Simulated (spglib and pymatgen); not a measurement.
Space group Imma (No. 74); a = 5.710 Å, b = 8.032 Å, c = 5.755 Å, α = 90.00°, β = 90.00°, γ = 90.00°

```csv
atom,site,symmetry,x,y,z
Eu,4e,mm2,0.0000,0.2500,0.5091
Nb,4a,2/m..,0.0000,0.0000,0.0000
O,4e,mm2,0.0000,0.2500,0.0723
O,8g,.2.,0.2500,0.5393,0.2500
```

Problem. Do the factor-group analysis of the Γ-point phonons.

Solution. Point group mmm, 10 atoms in the primitive cell, 30 modes. Γ = 3Ag + 2B1g + 3B2g + 4B3g + 2Au + 6B1u + 5B2u + 5B3u. Acoustic: B1u + B2u + B3u. IR active: 5B1u + 4B2u + 4B3u. Raman active: 3Ag + 2B1g + 3B2g + 4B3g. Silent: 2Au. (Labels as in phonopy's character tables, standard setting.)

Problem. Can this crystal be polar, piezoelectric or chiral, and how many independent tensor components has it?

Solution. 
| Item | Value |
|---|---|
| Point group | mmm |
| Centre of inversion | yes |
| Chiral (Sohncke) group | no |
| Spontaneous polarisation | forbidden |
| Dielectric tensor | 3 independent; non-zero ε11, ε22, ε33 |
| Piezoelectric tensor | all zero |
| Elastic tensor | 9 independent; non-zero C11, C12, C13, C22, C23, C33, C44, C55, C66 |

(Cartesian frame: a along x, b in the xy plane; Voigt indices.)

The structure is the DFT-relaxed one (GGA, GGA+U or r2SCAN) of Materials Project entry mp-1078341. (spglib and pymatgen; tolerance 0.01 Å.)
